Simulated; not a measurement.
# Bands, cutoff and cost in G0W0 for K2ZrI5Br (vacancy-ordered double perovskite-derived) (I4mm)

How do accuracy and time trade against each other in G0W0 on K2ZrI5Br (vacancy-ordered double perovskite-derived) (I4mm)?

Method: G0W0 on PBE, plane waves, PAW; PAW set soft_1.

## Step 1: The starting structure

The structure is tetragonal, space group I4mm (No. 107). Conventional cell: a = 8.104 Å, b = 8.104 Å, c = 10.854 Å, α = 90.00°, β = 90.00°, γ = 90.00°. K has 10 I at 3.94 to 4.05 Å and 2 Br at 4.05 Å nearest. Zr has 1 Br at 2.60 Å and 5 I at 2.84 to 2.87 Å nearest. Nearest to Br lie 1 Zr at 2.60 Å and 4 K at 4.05 Å. Nearest to I lie 1 Zr at 2.87 Å and 4 K at 3.94 to 3.96 Å. I has 1 Zr at 2.84 Å and 4 K at 4.05 Å nearest. It derives from K2ZrI6. Farther neighbours and most contacts between anions are not listed.

The structure was relaxed with PBE-D3(BJ). The runs that relaxed it are not among those shown. Spin-orbit coupling is left out unless a step names it.

## Step 2: 453 empty bands, screening to 68 eV

G0W0 replaces the xc potential by the self-energy, built once from these orbitals. Only a window of levels is corrected, while the sums run over the empty bands that the input names. This step takes PAW set soft_1 files.

input.yaml reads:

```yaml
crystal:
  lattice:
    - [-4.0521759573, 4.0521759573, 5.4268768682]
    - [4.0521759573, -4.0521759573, 5.4268768682]
    - [4.0521759573, 4.0521759573, -5.4268768682]
  atoms:
    - { symbol: K, position: [0.2485525218, 0.7485525218, 0.5] }
    - { symbol: K, position: [0.7485525218, 0.2485525218, 0.5] }
    - { symbol: Zr, position: [-0.0065734402, -0.0065734402, 0.0] }
    - { symbol: Br, position: [0.7543099568, 0.7543099568, 0.0] }
    - { symbol: I, position: [0.2500072468, 0.7500701005, 0.0] }
    - { symbol: I, position: [0.7500701005, 0.2500072468, 0.0] }
    - { symbol: I, position: [0.2550037453, 0.2550037453, 0.0] }
    - { symbol: I, position: [0.2500072468, 0.2500072468, 0.4999371463] }
    - { symbol: I, position: [0.7500701005, 0.7500701005, 0.5000628537] }
kpoints:
  mp_grid: { grid: [4, 4, 4] }
hamiltonian:
  xc: pbe
  pseudopotentials: { kind: paw, paw: { folder: soft_1 } }
scf:
  occupations: { method: fixed }
gw:
  n_empty_bands: 453
  ecut_chi: 68
  qp_bands: [v3, c3]
  qp_kpoints: band_edges
  screening: { model: contour_deformation }
```

Run with:

```
$ dft run input.yaml --threads 2 --pin off --max-ram 92160MiB --backend cuda --events-out ev --progress --plain --runs-dir out --devices 1 --max-vram 13GiB
```

Numbers of over 12 decimals in the logs are rounded to 6 here.

Log:

```text
GPUs: using 1 of 1 available (devices: 1).
Engine: dft, x86_64-unknown-linux-gnu
Pseudopotentials: kind: paw
Pseudopotential: K, paw, valence charge 9, recommended cutoff 420 eV (normal), soft_1/K.paw
Pseudopotential: Zr, paw, valence charge 12, recommended cutoff 420 eV (normal), soft_1/Zr.paw
Pseudopotential: Br, paw, valence charge 7, recommended cutoff 420 eV (normal), soft_1/Br.paw
Pseudopotential: I, paw, valence charge 17, recommended cutoff 420 eV (normal), soft_1/I.paw
Functional definition: PBE
  parameter kappa = 0.804
  parameter beta = 0.066725
  exchange = pbe_x(kappa = kappa, mu = beta*pi^2/3)
  correlation = pbe_c(beta = beta)
device memory: the entry about to start is reckoned to put 3.5 GiB on a device that reports 29.4 GiB free (of which the cap on the GPU budget leaves the run 13.0 GiB)
GPU FFT provider: cuFFT
GPU libraries: cuBLAS 13.8.2, cuFFT 12.4.0, cuSOLVER 12.3.4
Crystal: 9 atoms, lattice volume = 356.440 Å³
Basis set: ecut = 420 eV, 6983 PW (Γ)
Bands: 74, of which v1, the nominal top of the filled ones, is band 61 counted from 1 (60 counted from 0)
Symmetry: 8 space group operations
Space group: I4mm (ITA 107), of the structure as read, at distance tolerance 7.1e-5 Å
k-points: 13 of 64 (time reversal used)
Non-local potential: K, projectors of the file, l = 0: 3, l = 1: 2, l = 2: 2
Non-local potential: Zr, projectors of the file, l = 0: 3, l = 1: 2, l = 2: 2, l = 3: 1
Non-local potential: Br, projectors of the file, l = 0: 2, l = 1: 2, l = 2: 2
Non-local potential: I, projectors of the file, l = 0: 2, l = 1: 2, l = 2: 2, l = 3: 1
PAW form: soft (Blöchl's): semilocal exchange-correlation on the pseudo side does not see the compensation charge
PAW one-centre angular grid: K, 110 points (default); XC on 64 Gauss nodes
PAW one-centre angular grid: Zr, 590 points (default); XC on 64 Gauss nodes
PAW one-centre angular grid: Br, 110 points (default); XC on 64 Gauss nodes
PAW one-centre angular grid: I, 590 points (default); XC on 64 Gauss nodes
Initial density: superposition of atomic densities (chi_scale 0.1, normalization cell, long waves kept (reshape's long-wave potential 0.02 eV rms))
Initial wavefunctions: pseudopotential atomic-orbital guess
GPU buffer pool allocated for 157464 grid points (all kernels)
GPU transforms: local potential and band sums: pruned to the plane-wave sphere, on 54×54×54
Functional: x = pbe(κ = 0.804, μ = 0.219515), c = pbe(β = 0.066725)
SCF iter   1: F=—  HF=-47625.734780 eV  |F-HF|=—  |Δ(HF+E_count)|=         —  Δρ=6.38e-2  dr2=5.71e1  ethr=3.10e-3  ⟨swp⟩=5.0  Hψ=3008  notcnv=0  defer=133
preconditioner: auto → Resta (q_TF=auto, 2.282 Å⁻¹)  ε∞=4.1  [insulator: Δε(μ)=0.002 eV  Ē_g=7.786 eV  n_scr=62 (ndim 8)  ℏωp=13.6 eV  f_vac=0.028  ε∞_Penn≈4.1]
SCF iter   2: F=—  HF=-47621.818431 eV  |F-HF|=—  |Δ(HF+E_count)|=    3.92e0  Δρ=2.90e-2  dr2=1.09e1  ethr=3.10e-3  ⟨swp⟩=5.4  Hψ=2366  notcnv=0  defer=123
SCF iter   3: F=—  HF=-47619.578332 eV  |F-HF|=—  |Δ(HF+E_count)|=    2.24e0  Δρ=1.58e-2  dr2=2.62e0  ethr=3.10e-3  ⟨swp⟩=4.1  Hψ=1765  notcnv=0  defer=128
SCF iter   4: F=—  HF=-47619.751323 eV  |F-HF|=—  |Δ(HF+E_count)|=   1.73e-1  Δρ=2.21e-2  dr2=6.84e0  ethr=2.15e-3  ⟨swp⟩=4.2  Hψ=2652  notcnv=0  defer=131  recentre
SCF iter   5: F=—  HF=-47618.953480 eV  |F-HF|=—  |Δ(HF+E_count)|=   7.98e-1  Δρ=6.59e-3  dr2=4.81e-1  ethr=2.15e-3  ⟨swp⟩=4.1  Hψ=2074  notcnv=0  defer=129
SCF iter   6: F=—  HF=-47618.820210 eV  |F-HF|=—  |Δ(HF+E_count)|=   1.33e-1  Δρ=1.37e-3  dr2=2.51e-2  ethr=3.94e-4  ⟨swp⟩=3.5  Hψ=1287  notcnv=0  defer=137
SCF iter   7: F=—  HF=-47618.815352 eV  |F-HF|=—  |Δ(HF+E_count)|=   4.86e-3  Δρ=2.75e-4  dr2=9.29e-4  ethr=2.05e-5  ⟨swp⟩=3.9  Hψ=1470  notcnv=0  defer=141
SCF iter   8: F=—  HF=-47618.815319 eV  |F-HF|=—  |Δ(HF+E_count)|=   3.28e-5  Δρ=1.53e-4  dr2=3.29e-4  ethr=7.62e-7  ⟨swp⟩=2.1  Hψ=1143  notcnv=0  defer=140
SCF iter   9: F=—  HF=-47618.815287 eV  |F-HF|=—  |Δ(HF+E_count)|=   3.20e-5  Δρ=6.00e-5  dr2=4.09e-5  ethr=2.70e-7  ⟨swp⟩=2.1  Hψ=1061  notcnv=0  defer=140
SCF iter  10: F=—  HF=-47618.815280 eV  |F-HF|=—  |Δ(HF+E_count)|=   6.96e-6  Δρ=1.62e-5  dr2=2.90e-6  ethr=3.36e-8  ⟨swp⟩=2.2  Hψ=1719  notcnv=0  defer=139
SCF iter  11: F=-47618.815280 eV  HF=-47618.815280 eV  |F-HF|=1.42e-8  |Δ(HF+E_count)|=   1.47e-8  Δρ=2.86e-6  dr2=5.68e-8  ethr=8.20e-11  ⟨swp⟩=17.9  Hψ=6482  notcnv=0
SCF 1 converged in 11 iterations: F = -47618.815280 eV  dr2 = 5.68e-8
  greatest PAW one-centre occupation: 0.999 electrons in one spin orbital (limit 2), on the I atom at site 6 (counted from 0), in its partial waves of l = 2
device memory: the entry about to start is reckoned to put 4.1 GiB (of the 4.2 GiB reckoned in all, the device holds 0.1 GiB already) on a device that reports 29.7 GiB free (of which the cap on the GPU budget leaves the run 12.9 GiB)
NSCF: frozen V_eff on 13 k-points
the band table was solved once the SCF had ended and its energy, with any forces and stress, was formed, with the checks that follow a solve (4313 applications of the Hamiltonian). They found nothing against the state; the energy, forces and stress were not computed again (output.eigenvalues in the input reference)
device memory: the entry about to start is reckoned to put 5.8 GiB on a device that reports 30.9 GiB free (of which the cap on the GPU budget leaves the run 13.0 GiB)
NSCF: frozen V_eff on 13 k-points
G₀W₀ screening: q 1/13
[... further progress lines ...]
device memory: the entry about to start is reckoned to put 1.4 GiB on a device that reports 42.5 GiB free (of which the cap on the GPU budget leaves the run 13.0 GiB)
NSCF: frozen V_eff on 1 k-points
device memory: the entry about to start is reckoned to put 1.4 GiB on a device that reports 42.5 GiB free (of which the cap on the GPU budget leaves the run 13.0 GiB)
NSCF: frozen V_eff on 1 k-points
SCF converged after 11 iterations
Free energy (F): -47618.815280 eV
Harris-Foulkes:  -47618.815280 eV  (|F-HF|=1.42e-8)
Internal energy: -47618.815280 eV  (E = F + TS)
E sigma→0 (E₀):  -47618.815280 eV
Fermi energy:    4.585126 eV
--- Per-component energies (eV) ---
  E_band       = -2385.821860
  E_kinetic    = 1751.306126
  E_local      = -14310.554125  (includes V_loc(G=0)·N_el)
  E_nonlocal   = 728.578963
  E_hartree    = 6213.391907
  E_xc         = -1162.504187
  E_vxc        = -1178.118054  (∫ρ·V_xc dr)
  E_paw        = -30761.562818  (= ΣΔE_a)
  E_vpaw       = -1803.807729  (= ΣTr[D̂ρ^β])
  E_aug_tail   = -0.012472  (compensation charges beyond the density's cutoff)
  E_ewald      = -10077.458674
  E_smearing   = -0.000000  (= −TS)
  E_closure    = 0.000000  (closes the sum)
  Σ components = -47618.815280   (vs F -47618.815280, Δ=0.00e0)
--- Band table (eV; the first three rows and the last of 13) ---
  k-point 0: bands = [... 57 lower, 4.1349, 4.4436, 4.5851, 4.5851, 6.0994, 6.2324, 6.2324, 7.8823, ... 9 higher]
  k-point 1: bands = [... 57 lower, 3.9605, 3.9772, 4.0482, 4.5648, 6.2311, 6.4333, 6.5712, 8.1973, ... 9 higher]
  k-point 2: bands = [... 57 lower, 3.3288, 3.7384, 3.9303, 4.5503, 6.2329, 6.7186, 6.8626, 7.7174, ... 9 higher]
  k-point 12: bands = [... 57 lower, 3.2492, 3.9481, 3.9481, 4.4035, 6.0999, 6.8624, 6.8624, 7.8082, ... 9 higher]
--- G₀W₀: contour deformation, 6 samples at zero and on the imaginary axis and 2 off it, 64 q-points, 453 empty bands' worth ---
  eigenvalues of the whole cell's RPA ε∞ on this k-mesh (on a slab, of 1 + 4πα/V) = 4.3069, 4.4713, 4.4713; static W/v taken at q = 0 is 0.226462
  bands read: the sum over 514 bands ends inside a degenerate multiplet in 2 slots, whose members it reads at an even weight; the widest, k=0: bands 514 to 515 (counted from 1) at 1/2 each
  gw.qp_kpoints: band_edges: 13 of 13 stored k-points solved, in 1 pass; an edge of the gap read off the rows below is read off those points alone
    ik  band        ε_KS         Σx   Σc(E_QP)       V_xc       Z   E_QP_lin       E_QP  E_QP is
     0    59      4.4436   -17.6451     1.9829   -14.9531  0.7543     3.7183     3.7345  root
     0    60      4.5851   -17.6961     1.9492   -15.0676  0.7544     3.8911     3.9058  root
     0    61      4.5851   -17.6961     1.9492   -15.0676  0.7544     3.8911     3.9058  root
     0    62      6.0994    -9.4725    -4.5849   -14.8490  0.7367     6.9124     6.8910  root
     0    63      6.2324    -9.7401    -4.5764   -15.1374  0.7364     7.0769     7.0533  root
     0    64      6.2324    -9.7401    -4.5764   -15.1374  0.7364     7.0769     7.0533  root
     1    59      3.9772   -17.1837     2.1008   -14.3337  0.7457     3.2063     3.2280  root
     1    60      4.0482   -17.4178     2.0882   -14.6085  0.7465     3.3071     3.3271  root
     1    61      4.5648   -17.6604     1.9651   -15.0125  0.7535     3.8668     3.8819  root
     1    62      6.2311    -9.7148    -4.6084   -15.1468  0.7360     7.0786     7.0548  root
     1    63      6.4333   -10.1689    -4.6856   -15.6632  0.7259     7.2678     7.2421  root
     1    64      6.5712   -10.4338    -4.6671   -15.9376  0.7255     7.4362     7.4080  root
     2    59      3.7384   -18.2380     2.2588   -15.2412  0.7471     2.9808     3.0004  root
     2    60      3.9303   -17.6057     2.0714   -14.8108  0.7495     3.1877     3.2067  root
     2    61      4.5503   -17.6329     1.9738   -14.9742  0.7530     3.8500     3.8653  root
     2    62      6.2329    -9.7102    -4.6402   -15.1776  0.7355     7.0843     7.0601  root
     2    63      6.7186   -10.5817    -4.9151   -16.3348  0.7138     7.5904     7.5566  root
     2    64      6.8626   -10.8536    -4.8830   -16.5994  0.7134     7.7625     7.7255  root
     3    59      4.2116   -17.3717     2.0151   -14.6335  0.7504     3.4703     3.4885  root
     3    60      4.3608   -17.5150     1.9660   -14.8621  0.7516     3.6577     3.6740  root
     3    61      4.3992   -17.5247     1.9798   -14.8516  0.7515     3.6893     3.7059  root
     3    62      6.2385    -9.7079    -4.6279   -15.1340  0.7331     7.0601     7.0368  root
     3    63      6.3718    -9.9717    -4.6219   -15.4180  0.7322     7.2218     7.1962  root
     3    64      6.4043   -10.0551    -4.6336   -15.5190  0.7311     7.2602     7.2347  root
[...]
11    63      6.5650   -10.3863    -4.6962   -15.9217  0.7254     7.4326     7.4041  root
    11    64      6.8623   -10.8508    -4.8855   -16.5998  0.7134     7.7628     7.7258  root
    12    59      3.9481   -17.3336     1.9696   -14.6405  0.7529     3.2063     3.2246  root
    12    60      3.9481   -17.3336     1.9696   -14.6405  0.7529     3.2063     3.2246  root
    12    61      4.4035   -17.5473     1.9894   -14.8451  0.7537     3.6741     3.6907  root
    12    62      6.0999    -9.4393    -4.6729   -14.9137  0.7354     6.9238     6.9014  root
    12    63      6.8624   -10.8509    -4.8884   -16.6033  0.7133     7.7635     7.7264  root
    12    64      6.8624   -10.8509    -4.8884   -16.6033  0.7133     7.7635     7.7264  root
```

Wall time 56 s (1 × NVIDIA H100 80GB HBM3 (shared by 6 runs) with 2 threads of AMD EPYC 7R13 (Zen 3), shared host); peak memory 2.6 GiB; 73 s of CPU time.

Numbers from this step:

* bands summed: 514
* RPA ε∞ on this mesh (eigenvalues): 4.307, 4.471, 4.471
* plane waves in the screening matrix: 459
* q-points in the mesh: 64
* G0W0 gap on the mesh: 2.985 eV
* k of the valence top: 0, 0, 0
* k of the conduction bottom: 0, 0, 0
* starting gap on the mesh: 1.513 eV
* Z at the valence top: 0.7544
* Z at the conduction bottom: 0.7367
* least direct G0W0 gap on the computed points: 2.985 eV

The gap on the mesh goes from 1.51 eV to 2.99 eV, a correction of +1.47 eV. Between the two edge states, bare exchange in place of the xc potential would open the gap by 8.01 eV, and correlation takes back 6.53 eV.

## Step 3: 1794 empty bands, screening to 170 eV

Bands and screening cutoff are moved together, since each hides the error of the other.

input.yaml, as its differences from that of step 2:

```diff
@@ -23,4 +23,4 @@
 gw:
-  n_empty_bands: 453
-  ecut_chi: 68
+  n_empty_bands: 1794
+  ecut_chi: 170.0
   qp_bands: [v3, c3]
```

Log:

```text
GPUs: using 1 of 1 available (devices: 1).
[...]
GPU FFT provider: cuFFT
GPU libraries: cuBLAS 13.8.2, cuFFT 12.4.0, cuSOLVER 12.3.4
Crystal: 9 atoms, lattice volume = 356.440 Å³
Basis set: ecut = 420 eV, 6983 PW (Γ)
Bands: 74, of which v1, the nominal top of the filled ones, is band 61 counted from 1 (60 counted from 0)
[... 1 set-up line left out ...]
[...]
k-points: 13 of 64 (time reversal used)
[...]
GPU buffer pool allocated for 157464 grid points (all kernels)
[...]
SCF iter   1: F=—  HF=-47625.734780 eV  |F-HF|=—  |Δ(HF+E_count)|=         —  Δρ=6.38e-2  dr2=5.71e1  ethr=3.10e-3  ⟨swp⟩=5.0  Hψ=3008  notcnv=0  defer=133
[...]
SCF iter  11: F=-47618.815280 eV  HF=-47618.815280 eV  |F-HF|=1.42e-8  |Δ(HF+E_count)|=   1.47e-8  Δρ=2.86e-6  dr2=5.68e-8  ethr=8.20e-11  ⟨swp⟩=17.9  Hψ=6482  notcnv=0
SCF 1 converged in 11 iterations: F = -47618.815280 eV  dr2 = 5.68e-8
[...]
NSCF: frozen V_eff on 13 k-points
[...]
G₀W₀ screening: q 1/13
[... further progress lines ...]
[...]
SCF converged after 11 iterations
Free energy (F): -47618.815280 eV
[...]
Internal energy: -47618.815280 eV  (E = F + TS)
E sigma→0 (E₀):  -47618.815280 eV
Fermi energy:    4.585126 eV
[...]
--- Band table (eV; the first three rows and the last of 13) ---
  k-point 0: bands = [... 57 lower, 4.1349, 4.4436, 4.5851, 4.5851, 6.0994, 6.2324, 6.2324, 7.8823, ... 9 higher]
  k-point 1: bands = [... 57 lower, 3.9605, 3.9772, 4.0482, 4.5648, 6.2311, 6.4333, 6.5712, 8.1973, ... 9 higher]
  k-point 2: bands = [... 57 lower, 3.3288, 3.7384, 3.9303, 4.5503, 6.2329, 6.7186, 6.8626, 7.7174, ... 9 higher]
  k-point 12: bands = [... 57 lower, 3.2492, 3.9481, 3.9481, 4.4035, 6.0999, 6.8624, 6.8624, 7.8082, ... 9 higher]
[...]
0    59      4.4436   -17.6451     1.5951   -14.9531  0.7512     3.3019     3.3467  root
     0    60      4.5851   -17.6961     1.5566   -15.0676  0.7512     3.4707     3.5132  root
     0    61      4.5851   -17.6961     1.5566   -15.0676  0.7512     3.4707     3.5132  root
     0    62      6.0994    -9.4725    -4.8599   -14.8490  0.7321     6.6242     6.6160  root
     0    63      6.2324    -9.7401    -4.8601   -15.1374  0.7316     6.7786     6.7695  root
     0    64      6.2324    -9.7401    -4.8601   -15.1374  0.7316     6.7786     6.7695  root
     1    59      3.9772   -17.1837     1.7514   -14.3337  0.7429     2.8243     2.8787  root
     1    60      4.0482   -17.4178     1.7296   -14.6085  0.7435     2.9156     2.9684  root
[...]
12    61      4.4035   -17.5473     1.6070   -14.8451  0.7506     3.2629     3.3083  root
    12    62      6.0999    -9.4393    -4.9461   -14.9137  0.7308     6.6370     6.6282  root
    12    63      6.8624   -10.8509    -5.2141   -16.6033  0.7076     7.4131     7.4007  root
    12    64      6.8624   -10.8509    -5.2141   -16.6033  0.7076     7.4131     7.4007  root
```

The job ended after 6.4 min (1 × NVIDIA H100 80GB HBM3 (shared by 6 runs) with 2 threads; peak memory 11 GiB; 9.9 min of CPU time).

This step gave:

```yaml
bands_summed: 1855
rpa_eps_infinity_on_this_mesh_eigenvalues: 4.301, 4.466, 4.466
plane_waves_in_the_screening_matrix: 1827
q_points_in_the_mesh: 64
g0w0_gap_on_the_mesh: 3.103 eV
k_of_the_valence_top: 0, 0, 0
k_of_the_conduction_bottom: 0, 0, 0
starting_gap_on_the_mesh: 1.513 eV
z_at_the_valence_top: 0.7512
z_at_the_conduction_bottom: 0.7321
least_direct_g0w0_gap_on_the_computed_points: 3.103 eV
```

Against the run with 4×4×4 mesh, 453 empty bands, screening to 68 eV, PAW set soft_1 files, the gap moves by +0.12 eV.

## Step 4: The runs together

Times are wall times on 1 × NVIDIA H100 80GB HBM3 (shared by 6 runs) with 2 threads of AMD EPYC 7R13 (Zen 3), shared host, good to a factor of about two.

```csv
mesh,files,frequency,bands summed,cutoff (eV),start (eV),G0W0 (eV),time,host memory (GiB)
4×4×4,PAW set soft_1,contour deformation,514,68,1.513,2.985,56 s,2.6
4×4×4,PAW set soft_1,contour deformation,1855,170,1.513,3.103,6.4 min,11
```

How the two edges are built up, in eV (the quasiparticle level is the starting level plus Σx plus Σc less Vxc):

```
       run               edge  start      Σx     Σc     Vxc     Z    QP
 514 bands        valence top   4.59  -17.70   1.95  -15.07  0.75  3.91
 514 bands  conduction bottom   6.10   -9.47  -4.58  -14.85  0.74  6.89
1855 bands        valence top   4.59  -17.70   1.56  -15.07  0.75  3.51
1855 bands  conduction bottom   6.10   -9.47  -4.86  -14.85  0.73  6.62
```

## Step 5: Results

| Item | Value |
| --- | --- |
| 514 bands, 68 eV | 2.985 eV |
| 1855 bands, 170 eV | 3.103 eV |
| estimated limit in bands and cutoff | 3.15 eV |
| mesh and start | 4×4×4, PBE |

What this shows: A line in one over the bands through the two rungs gives 3.15 eV, +0.05 eV from the top rung; with two points alone it is an unchecked estimate. The rungs stand 0.16 eV (514 bands) and 0.05 eV (1855 bands) from it. From 514 to 1855 bands the gap moves by +0.12 eV while the time grows 6.9-fold. Σc changes by −0.39 eV at the valence top and −0.27 eV at the conduction bottom, so the levels themselves move more than the gap between them. The many-body steps are scalar-relativistic: spin-orbit coupling is not in them.

[Paths, hosts, dates, memory and timing lines, banners, echoed tables and standing remarks are left out of the program output.]

[Logs are printed without paths, hosts, clocks, repeated set-up lines and the standing remarks that a program may print on its own settings, such as how far it seeks lower states.]

[Runs of the session that timed out or met a known fault of the program may be left out.]

[Cells called generated may have been cut or substituted from an entry of the Crystallography Open Database or the Materials Project.]

[Hosts, paths, dates, database ids (printed as entryN), source tags and the programs' standing remarks are cut or masked in the printed files.]
